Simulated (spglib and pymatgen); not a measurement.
An unreduced description of a crystal follows.

```cif
data_Lu2O16Tl2W4
_chemical_formula_sum 'Lu2 O16 Tl2 W4'
_space_group_name_H-M_alt 'P 1'
_space_group_IT_number 1
_cell_length_a 7.75948
_cell_length_b 7.53263
_cell_length_c 7.53263
_cell_angle_alpha 91.921
_cell_angle_beta 65.593
_cell_angle_gamma 58.331
loop_
_space_group_symop_operation_xyz
  'x, y, z'
loop_
_atom_site_label
_atom_site_type_symbol
_atom_site_fract_x
_atom_site_fract_y
_atom_site_fract_z
_atom_site_occupancy
Lu1 Lu 0.74666 0.44878 0.54357 1
Lu2 Lu 0.24666 0.39596 0.99075 1
O1 O 0.68814 0.77134 0.55233 1
O2 O 0.93972 0.09734 0.00659 1
O3 O 0.45938 0.36856 0.13627 1
O4 O 0.11224 0.36488 0.39461 1
O5 O 0.95938 0.09054 0.35825 1
O6 O 0.03394 0.75420 0.17607 1
O7 O 0.43972 0.73988 0.14913 1
O8 O 0.55360 0.10486 0.38519 1
O9 O 0.61224 0.17934 0.70907 1
O10 O 0.30518 0.07340 0.98199 1
O11 O 0.18814 0.44572 0.72671 1
O12 O 0.05360 0.74740 0.52773 1
O13 O 0.38108 0.66540 0.82525 1
O14 O 0.53394 0.47618 0.39805 1
O15 O 0.88108 0.47986 0.13971 1
O16 O 0.80518 0.39902 0.80761 1
Tl1 Tl 0.74666 0.87532 0.97011 1
Tl2 Tl 0.24666 0.96942 0.56421 1
W1 W 0.77534 0.95209 0.46880 1
W2 W 0.21798 0.89265 0.06552 1
W3 W 0.27534 0.44205 0.45876 1
W4 W 0.71798 0.40269 0.07556 1
```

**Question.** Determine the space group and list the independent atoms.

**Answer.** Monoclinic, point group 2/m, Pearson symbol mS48; the primitive cell holds 24 atoms. Sites, in one of the equivalent choices of origin:

Space group C2/c (No. 15); a = 10.8298 Å, b = 10.4727 Å, c = 7.4550 Å, α = 90.00°, β = 130.20°, γ = 90.00°

```
atom  site  symmetry       x       y       z
----  ----  --------  ------  ------  ------
Lu      4e         2  0.0000  0.2236  0.2500
Tl      4e         2  0.0000  0.2030  0.7500
W       8f         1  0.1966  0.4950  0.2213
O       8f         1  0.3107  0.0713  0.0569
O       8f         1  0.2153  0.1572  0.6156
O       8f         1  0.0199  0.3890  0.4627
O       8f         1  0.1276  0.0872  0.1915
```

Coordinates from mp-1210736 of the Materials Project (computed, not measured). Analysis: spglib and pymatgen, 0.01 Å.
